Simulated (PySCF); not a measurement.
Gas-phase reaction: 2 AlH(CH3)2 + C2H4 → 2 Al(CH3)3

Energies from PySCF, thermal terms from the rigid-rotor harmonic-oscillator model, ideal gas at 1 bar. † marks an energy on the PBE0/def2-TZVP geometry and frequencies; other levels use their own. MP2 and CCSD(T) freeze the core. 6-31G* has spherical d functions here. All species are closed-shell singlets. B3LYP is the form with VWN-RPA correlation. Methyl groups turn as free rotors in AlH(CH3)2, Al(CH3)3. AlH(CH3)2: computed as isolated molecules; such fragments, hydroxides, amides, oligomers or adducts are transient or little studied in the gas. MP2 isn't extrapolated to the basis-set limit; its ΔH°(298 K) is -174.3 kJ in def2-SVP and -189.8 kJ in def2-TZVPP. CCSD(T) isn't extrapolated to the basis-set limit. The harmonic model lacks anharmonicity and excited electronic states, which grow with temperature; levels with a mode under 35 cm⁻¹ are left out.

```
level               ΔE electronic, kJ  ΔH°(298 K), kJ  ΔS°(298 K), J/K  ΔG°(600 K), kJ
------------------  -----------------  --------------  ---------------  --------------
B3LYP/6-31G*                     -177            -161             -146             -74
BLYP/def2-TZVP†                  -162            -147             -145             -60
CCSD(T)/def2-SVP†                -172            -157             -145             -71
HF/6-31G*                        -156            -141             -147             -53
MP2/def2-TZVPP†                  -205            -190             -145            -104
PBE/def2-TZVP†                   -195            -180             -145             -94
PBE0/def2-QZVP†                  -204            -189             -145            -103
PBE0/def2-SVP†                   -204            -189             -145            -103
PBE0/def2-TZVP                   -203            -188             -145            -101
LDA/def2-TZVP†                   -231            -216             -145            -130
ωB97X-V/def2-TZVP†               -198            -184             -145             -97
```
ΔH° is lowest at LDA/def2-TZVP† and highest at HF/6-31G*. No reference value is set beside these.
